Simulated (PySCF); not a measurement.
Gas-phase reaction: 4 HCHO (formaldehyde) = C₂H₅OH + HCOOH + CO

Computed with PySCF and rigid-rotor harmonic-oscillator thermochemistry at 1 bar. 'Table' is the NASA 1993 thermochemical table (part measured, part estimated). † marks an energy on the PBE0/def2-TZVP geometry and frequencies. CCSD(T) freezes the core. All species are closed-shell singlets. B3LYP is the form with VWN-RPA correlation. CCSD(T) isn't extrapolated to the basis-set limit.

Levels: a) PBE0/def2-QZVP†; b) CCSD(T)/def2-SVP†; c) BLYP/def2-TZVP†; d) B3LYP/def2-TZVP†.

Question: Order the levels by the distance of their ΔH°(298 K) from the table for this reaction, closest first.

Answer: a (+3 kJ), b (+24 kJ), d (+44 kJ), c (+72 kJ)

The table gives -290 kJ. The order holds for this reaction alone, and for the 1993 entries, some of which have been revised since.
